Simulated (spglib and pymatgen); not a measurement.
Consider the following.

```
CELL_PARAMETERS angstrom
      1.99435    -8.08907     0.00000
      1.99435     8.08907     0.00000
      0.00000     0.00000     3.93452
ATOMIC_POSITIONS crystal
  Ho 0.10839 0.89161 0.75000
  Ho 0.89161 0.10839 0.25000
  Co 0.32139 0.67861 0.75000
  Co 0.67861 0.32139 0.25000
  Si 0.25023 0.74977 0.25000
  Si 0.74977 0.25023 0.75000
  Si 0.54294 0.45706 0.25000
  Si 0.45706 0.54294 0.75000
```

Question: Determine the space group and list the independent atoms.

Answer: Orthorhombic, point group mmm, Pearson symbol oS16; the primitive cell holds 8 atoms. Sites, in one of the equivalent choices of origin:

Space group Cmcm (No. 63); a = 3.9887 Å, b = 16.1781 Å, c = 3.9345 Å, α = 90.00°, β = 90.00°, γ = 90.00°

| atom | site | symmetry | x | y | z |
|---|---|---|---|---|---|
| Ho | 4c | m2m | 0.0000 | 0.1084 | 0.7500 |
| Co | 4c | m2m | 0.0000 | 0.6786 | 0.2500 |
| Si | 4c | m2m | 0.0000 | 0.2502 | 0.2500 |
| Si | 4c | m2m | 0.0000 | 0.5429 | 0.2500 |

Structure: Materials Project mp-8743, relaxed with DFT. Worked out with spglib and pymatgen to 0.01 Å.
